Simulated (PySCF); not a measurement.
Gas-phase reaction: 3 Al(CH3)3 + 2 Al ⇌ 5 AlH3 + 3 C3H4 (propyne)

Energies from PySCF, thermal terms from the rigid-rotor harmonic-oscillator model, ideal gas at 1 bar. † marks an energy on the PBE0/def2-TZVP geometry and frequencies; other levels use their own. MP2 and CCSD(T) freeze the core. Open shells (unrestricted): Al (multiplicity 2, electronic degeneracy 6); the rest are closed-shell singlets. Spin-orbit splitting is ignored; it lowers the true energy and changes the entropy of Al. B3LYP is the form with VWN-RPA correlation. Methyl groups turn as free rotors in Al(CH3)3. AlH3: computed as isolated molecules; such fragments, hydroxides, amides, oligomers or adducts are transient or little studied in the gas. MP2 isn't extrapolated to the basis-set limit; its ΔH°(298 K) is 663.9 kJ in def2-SVP and 723.0 kJ in def2-TZVPP. CCSD(T) isn't extrapolated to the basis-set limit. The harmonic model lacks anharmonicity and excited electronic states, which grow with temperature; levels with a mode under 35 cm⁻¹ are left out.

```tsv
level	ΔE electronic, kJ	ΔH°(298 K), kJ	ΔS°(298 K), J/K	ΔG°(1600 K), kJ
B3LYP/def2-TZVP†	802	665	404	1
BLYP/def2-TZVP†	751	614	404	-50
CCSD(T)/def2-SVP†	790	653	404	-11
MP2/def2-SVP†	801	664	404	0
PBE/def2-SVP	888	754	403	91
PBE0/def2-QZVP†	947	811	404	147
PBE0/def2-SVP†	940	803	404	139
r2SCAN/def2-TZVP†	912	775	404	111
```
ΔH° is lowest at BLYP/def2-TZVP† and highest at PBE0/def2-QZVP†. No reference value is set beside these.
